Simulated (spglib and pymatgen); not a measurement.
## K3IrCl6 structure problem

This cell was written in a non-standard basis with a shifted origin.

```
CELL_PARAMETERS angstrom
    -10.99141     4.50379    17.56719
     -0.60074   -13.60406    -5.36004
     -0.20001    -5.91717     4.58271
ATOMIC_POSITIONS crystal
  Cl 0.90313 0.79400 0.44284
  Cl 0.38533 0.03430 0.51804
  Cl 0.92293 0.05560 0.97684
  Cl 0.18173 0.09860 0.62174
  Cl 0.16153 0.28760 0.19084
  Cl 0.42293 0.55560 0.85144
  Cl 0.17933 0.54730 0.62104
  Cl 0.40313 0.29400 0.94824
  Cl 0.60143 0.11050 0.06054
  Cl 0.27703 0.93350 0.12484
  Cl 0.67933 0.04730 0.71104
  Cl 0.88533 0.53430 0.42804
  Cl 0.68173 0.59860 0.60294
  Cl 0.14173 0.02600 0.28764
  Cl 0.88293 0.98300 0.53614
  Cl 0.46323 0.97110 0.83814
  Cl 0.28763 0.64810 0.01424
  Cl 0.77703 0.43350 0.23944
  Cl 0.78763 0.14810 0.89964
  Cl 0.38293 0.48300 0.51734
  Cl 0.66153 0.78760 0.69624
  Cl 0.10143 0.61050 0.30094
  Cl 0.64173 0.52600 0.16224
  Cl 0.96323 0.47110 0.07854
  Ir 0.78233 0.79080 0.56954
  Ir 0.78233 0.29080 0.56954
  Ir 0.28233 0.79080 0.06954
  Ir 0.28233 0.29080 0.06954
  K  0.39633 0.72290 0.45624
  K  0.89633 0.22290 0.09064
  K  0.04843 0.37440 0.29014
  K  0.13933 0.24540 0.80204
  K  0.16833 0.85870 0.68284
  K  0.63933 0.74540 0.21384
  K  0.51623 0.20720 0.84894
  K  0.42533 0.33620 0.33704
  K  0.54843 0.87440 0.64954
  K  0.92533 0.83620 0.92524
  K  0.66833 0.35870 0.04844
  K  0.01623 0.70720 0.48954
```

Find the space group, the conventional cell and the occupied Wyckoff positions.

Monoclinic, point group 2/m, Pearson symbol mP40; the primitive cell holds 40 atoms. Sites, in one of the equivalent choices of origin:

Space group P2₁/c (No. 14); a = 12.574 Å, b = 7.487 Å, c = 11.916 Å, α = γ = 90.00°, β = 108.19°

| atom | site | symmetry | x | y | z |
|---|---|---|---|---|---|
| K | 4e | 1 | 0.1819 | 0.0672 | 0.3860 |
| K | 4e | 1 | 0.1825 | 0.5703 | 0.2339 |
| K | 4e | 1 | 0.4024 | 0.0441 | 0.1430 |
| Ir | 2a | -1 | 0.0000 | 0.0000 | 0.0000 |
| Ir | 2d | -1 | 0.5000 | 0.0000 | 0.5000 |
| Cl | 4e | 1 | 0.3824 | 0.4973 | 0.1208 |
| Cl | 4e | 1 | 0.6242 | 0.3127 | 0.1406 |
| Cl | 4e | 1 | 0.4084 | 0.2594 | 0.3994 |
| Cl | 4e | 1 | 0.1405 | 0.2050 | 0.1030 |
| Cl | 4e | 1 | 0.8520 | 0.1927 | 0.0053 |
| Cl | 4e | 1 | 0.0006 | 0.3702 | 0.3191 |

Structure: Materials Project mp-541141, relaxed with DFT. By spglib and pymatgen, symprec 0.01 Å.
